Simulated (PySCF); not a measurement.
Gas-phase reaction: 2 HPO3 + 5 PH2 ⇌ 4 PH3 + 3 PO2

Method: PySCF energies plus ideal-gas RRHO corrections (1 bar). † marks an energy on the PBE0/def2-TZVP geometry and frequencies; other levels use their own. CCSD(T) freezes the core. Open shells (unrestricted): PH2 (multiplicity 2), PO2 (multiplicity 2); the rest are closed-shell singlets. HPO3, PH2: computed as isolated molecules; such fragments, hydroxides, amides, oligomers or adducts are transient or little studied in the gas. CCSD(T) isn't extrapolated to the basis-set limit; its ΔH°(298 K) is -75.6 kJ in def2-SVP and -84.1 kJ in def2-TZVPP. The harmonic model lacks anharmonicity and excited electronic states, which grow with temperature; levels with a mode under 35 cm⁻¹ are left out. Internal rotation in HPO3 is treated as a harmonic vibration of one conformer, which makes the entropy rough.

```json
[
 {"level": "CCSD(T)/def2-TZVPP†", "ΔE electronic, kJ": "-85", "ΔH°(298 K), kJ": "-84", "ΔS°(298 K), J/K": "-18", "ΔG°(1800 K), kJ": "-31"},
 {"level": "PBE/def2-SVP", "ΔE electronic, kJ": "-163", "ΔH°(298 K), kJ": "-162", "ΔS°(298 K), J/K": "-19", "ΔG°(1800 K), kJ": "-106"},
 {"level": "PBE0/def2-QZVP†", "ΔE electronic, kJ": "-80", "ΔH°(298 K), kJ": "-80", "ΔS°(298 K), J/K": "-18", "ΔG°(1800 K), kJ": "-26"},
 {"level": "LDA/def2-TZVP†", "ΔE electronic, kJ": "-190", "ΔH°(298 K), kJ": "-189", "ΔS°(298 K), J/K": "-18", "ΔG°(1800 K), kJ": "-136"},
 {"level": "ωB97M-V/def2-TZVP†", "ΔE electronic, kJ": "-112", "ΔH°(298 K), kJ": "-111", "ΔS°(298 K), J/K": "-18", "ΔG°(1800 K), kJ": "-58"},
 {"level": "ωB97X-V/def2-TZVP†", "ΔE electronic, kJ": "-104", "ΔH°(298 K), kJ": "-104", "ΔS°(298 K), J/K": "-18", "ΔG°(1800 K), kJ": "-50"}
]
```
ΔH° is lowest at LDA/def2-TZVP† and highest at PBE0/def2-QZVP†. No reference value is set beside these.
